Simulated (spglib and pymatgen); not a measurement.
Space group P4/nmm, origin choice 1 (No. 129); a = 7.8175 Å, b = 7.8175 Å, c = 6.4837 Å, α = 90.00°, β = 90.00°, γ = 90.00°

```csv
atom,site,symmetry,x,y,z
Cs,2b,-4m2,0.5000,0.5000,0.5000
Cs,2c,4mm,0.5000,0.0000,0.4442
Fe,4d,..2/m,0.2500,0.2500,0.0000
F,8j,..m,0.2197,0.2803,0.2845
F,8i,.m.,0.2467,0.0000,0.0493
```

Q: Decompose the zone-centre vibrations into irreducible representations and say which are IR or Raman active.

A: Point group 4/mmm, 24 atoms in the primitive cell, 72 modes. Γ = 5A1g + 2A2g + 4B1g + 3B2g + 8Eg + 3A1u + 8A2u + 5B1u + 4B2u + 11Eu. Acoustic: A2u + Eu. IR active: 7A2u + 10Eu. Raman active: 5A1g + 4B1g + 3B2g + 8Eg. Silent: 2A2g + 3A1u + 5B1u + 4B2u. (Labels as in phonopy's character tables, standard setting.)

Q: State what symmetry allows for the dielectric, piezoelectric and elastic tensors.

A: 
```
Item                                                                                   Result
------------------------  -------------------------------------------------------------------
Point group                                                                             4/mmm
Centre of inversion                                                                       yes
Chiral (Sohncke) group                                                                     no
Spontaneous polarisation                                                            forbidden
Dielectric tensor                                       2 independent; non-zero ε11, ε22, ε33
Piezoelectric tensor                                                                 all zero
Elastic tensor            6 independent; non-zero C11, C12, C13, C22, C23, C33, C44, C55, C66
```

(Cartesian frame: a along x, b in the xy plane; Voigt indices.)

The structure is the DFT-relaxed one (GGA, GGA+U or r2SCAN) of Materials Project entry mp-554225. Worked out with spglib and pymatgen to 0.01 Å.
